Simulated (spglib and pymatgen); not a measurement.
Space group I4/mmm (No. 139); a = 5.404 Å, b = 5.404 Å, c = 17.415 Å, α = 90.00°, β = 90.00°, γ = 90.00°

| atom | site | symmetry | x | y | z |
|---|---|---|---|---|---|
| Cs | 4e | 4mm | 0.0000 | 0.0000 | 0.3559 |
| Yb | 2a | 4/mmm | 0.0000 | 0.0000 | 0.0000 |
| Cl | 4e | 4mm | 0.0000 | 0.0000 | 0.1565 |
| Cl | 4c | mmm. | 0.0000 | 0.5000 | 0.0000 |

Question: Do the factor-group analysis of the Γ-point phonons.

Answer: Point group 4/mmm, 7 atoms in the primitive cell, 21 modes. Γ = 2A1g + 2Eg + 4A2u + B2u + 5Eu. Acoustic: A2u + Eu. IR active: 3A2u + 4Eu. Raman active: 2A1g + 2Eg. Silent: B2u. (Labels as in phonopy's character tables, standard setting.)

Question: Which tensor components does the point group allow?

Answer: 
| Item | Value |
|---|---|
| Point group | 4/mmm |
| Centre of inversion | yes |
| Chiral (Sohncke) group | no |
| Spontaneous polarisation | forbidden |
| Dielectric tensor | 2 independent; non-zero ε11, ε22, ε33 |
| Piezoelectric tensor | all zero |
| Elastic tensor | 6 independent; non-zero C11, C12, C13, C22, C23, C33, C44, C55, C66 |

(Cartesian frame: a along x, b in the xy plane; Voigt indices.)

The structure is the DFT-relaxed one (GGA, GGA+U or r2SCAN) of Materials Project entry mp-1078265. Analysis: spglib and pymatgen, 0.01 Å.
